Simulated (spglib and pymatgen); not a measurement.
# Bi3Se4Br: a form to analyse

Given:

```xyz
16
Lattice="10.5737 -2.0627 0.0000 10.5737 2.0627 0.0000 -4.9564 0.0000 11.1514" Properties=species:S:1:pos:R:3 pbc="T T T"
Bi    -2.8881     0.0000    10.7352
Bi    19.0790     0.0000     0.4162
Bi    10.5715     0.0000     8.2214
Bi     5.6195     0.0000     2.9299
Bi     1.1502     0.0000     4.6232
Bi    15.0407     0.0000     6.5281
Se     6.2462     0.0000     5.6649
Se     9.9447     0.0000     5.4865
Se    14.4274     0.0000     0.2046
Se     1.7636     0.0000    10.9467
Se    -1.9743     0.0000     8.1070
Se    18.1653     0.0000     3.0443
Se     2.1759     0.0000     7.1659
Se    14.0151     0.0000     3.9855
Br     5.5213     0.0000     9.3070
Br    10.6696     0.0000     1.8443
```

Q: Find the space group, the conventional cell and the occupied Wyckoff positions.

A: Monoclinic, point group 2/m, Pearson symbol mS32; the primitive cell holds 16 atoms. Sites, in one of the equivalent choices of origin:

Space group C2/m (No. 12); a = 21.147 Å, b = 4.125 Å, c = 12.203 Å, α = 90.00°, β = 113.96°, γ = 90.00°

| atom | site | symmetry | x | y | z |
|---|---|---|---|---|---|
| Bi | 4i | m | 0.4109 | 0.5000 | 0.0373 |
| Bi | 4i | m | 0.3273 | 0.0000 | 0.2627 |
| Bi | 4i | m | 0.1516 | 0.0000 | 0.4146 |
| Se | 4i | m | 0.4144 | 0.0000 | 0.5080 |
| Se | 4i | m | 0.1865 | 0.5000 | 0.0184 |
| Se | 4i | m | 0.0770 | 0.0000 | 0.7270 |
| Se | 4i | m | 0.2535 | 0.0000 | 0.6426 |
| Br | 4i | m | 0.0433 | 0.5000 | 0.1654 |

The structure is the DFT-relaxed one (GGA, GGA+U or r2SCAN) of Materials Project entry mp-29857. (spglib and pymatgen; tolerance 0.01 Å.)
